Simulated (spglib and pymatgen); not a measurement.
Simulated powder pattern, Cu Kα, λ = 1.54184 Å (kinematic, ideal powder, no thermal factors, no anomalous dispersion; the 14 strongest lines at most, above 1 %, up to 2θ = 90°):

| 2θ (°) | I/Imax (%) |
|---|---|
| 19.83 | 25 |
| 26.60 | 34 |
| 29.43 | 52 |
| 30.47 | 77 |
| 30.74 | 100 |
| 36.12 | 39 |
| 40.08 | 15 |
| 42.97 | 22 |
| 44.68 | 19 |
| 52.85 | 15 |
| 52.94 | 27 |
| 53.03 | 23 |
| 62.41 | 27 |
| 78.17 | 15 |

Problem. Which structure gives this pattern?
A) Y2WO6, P2/c (No. 13), a = 7.6311 Å, b = 5.3452 Å, c = 11.3706 Å, α = γ = 90.00°, β = 104.51°
B) YWN3, P2₁/m (No. 11), a = 5.7156 Å, b = 3.6421 Å, c = 7.9350 Å, α = γ = 90.00°, β = 108.26°
C) YWN3, Cmcm (No. 63), a = 3.4635 Å, b = 13.2525 Å, c = 6.0706 Å, α = β = γ = 90.00°
D) LaWN3, P4mm (No. 99), a = b = 3.9232 Å, c = 4.3537 Å, α = β = γ = 90.00°

Solution. C, YWN3, Cmcm (No. 63), a = 3.4635 Å, b = 13.2525 Å, c = 6.0706 Å, α = β = γ = 90.00°

Other candidates: LaWN3, DFT-relaxed, Materials Project mp-989497; YWN3, DFT-relaxed, Materials Project mp-989645; Y2WO6, DFT-relaxed, Materials Project mp-559510.

Structure: Materials Project mp-989609, relaxed with DFT. Analysis: spglib and pymatgen, 0.01 Å.
